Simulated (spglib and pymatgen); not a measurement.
Here is the system:

```
MnNbSi
1.0
    6.48621     0.00000     0.00000
   -3.24311     5.61722     0.00000
    0.00000     0.00000     3.63589
Mn Nb Si
3 3 3
Direct
  0.24659   0.00000   0.00000
  0.75341   0.75341   0.00000
  0.00000   0.24659   0.00000
  0.00000   0.58476   0.50000
  0.58476   0.00000   0.50000
  0.41524   0.41524   0.50000
  0.00000   0.00000   0.50000
  0.66667   0.33333   0.00000
  0.33333   0.66667   0.00000
```

Problem. Determine the space group and list the independent atoms.

Solution. Hexagonal, point group -6m2, Pearson symbol hP9; the primitive cell holds 9 atoms. Sites, in one of the equivalent choices of origin:

Space group P-62m (No. 189); a = b = 6.4862 Å, c = 3.6359 Å, α = β = 90.00°, γ = 120.00°

```json
[
 {"atom": "Mn", "site": "3f", "symmetry": "m2m", "x": "0.0000", "y": "0.2466", "z": "0.0000"},
 {"atom": "Nb", "site": "3g", "symmetry": "m2m", "x": "0.4152", "y": "0.4152", "z": "0.5000"},
 {"atom": "Si", "site": "1b", "symmetry": "-62m", "x": "0.0000", "y": "0.0000", "z": "0.5000"},
 {"atom": "Si", "site": "2c", "symmetry": "-6..", "x": "0.3333", "y": "0.6667", "z": "0.0000"}
]
```

The structure is the DFT-relaxed one (GGA, GGA+U or r2SCAN) of Materials Project entry mp-7829. (spglib and pymatgen; tolerance 0.01 Å.)
